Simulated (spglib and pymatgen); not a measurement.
**Dy₁₁In₉Ni₄ in Cmmm**

```cif
data_Dy22In18Ni8
_chemical_formula_sum 'Dy22 In18 Ni8'
_space_group_name_H-M_alt 'Cmmm'
_space_group_IT_number 65
_space_group_name_Hall '-C 2 2'
_cell_length_a 14.61462
_cell_length_b 21.36468
_cell_length_c 3.59254
_cell_angle_alpha 90.000
_cell_angle_beta 90.000
_cell_angle_gamma 90.000
loop_
_atom_site_label
_atom_site_type_symbol
_atom_site_symmetry_multiplicity
_atom_site_Wyckoff_symbol
_atom_site_fract_x
_atom_site_fract_y
_atom_site_fract_z
_atom_site_occupancy
Dy1 Dy 8 p 0.24750 0.17010 0.00000 1
Dy2 Dy 4 i 0.00000 0.15950 0.00000 1
Dy3 Dy 4 i 0.00000 0.37460 0.00000 1
Dy4 Dy 4 g 0.31300 0.00000 0.00000 1
Dy5 Dy 2 a 0.00000 0.00000 0.00000 1
In1 In 8 q 0.10450 0.26390 0.50000 1
In2 In 8 q 0.14880 0.07100 0.50000 1
In3 In 2 c 0.00000 0.50000 0.50000 1
Ni1 Ni 8 q 0.35000 0.10020 0.50000 1
```

Problem. How many optical modes are there at Γ, of which symmetry, and which show in IR and Raman spectra?

Solution. Point group mmm, 24 atoms in the primitive cell, 72 modes. Γ = 11Ag + 11B1g + 5B2g + 6B3g + 4Au + 9B1u + 13B2u + 13B3u. Acoustic: B1u + B2u + B3u. IR active: 8B1u + 12B2u + 12B3u. Raman active: 11Ag + 11B1g + 5B2g + 6B3g. Silent: 4Au. (Labels as in phonopy's character tables, standard setting.)

The structure is the DFT-relaxed one (GGA, GGA+U or r2SCAN) of Materials Project entry mp-1191751. Analysis: spglib and pymatgen, 0.01 Å.
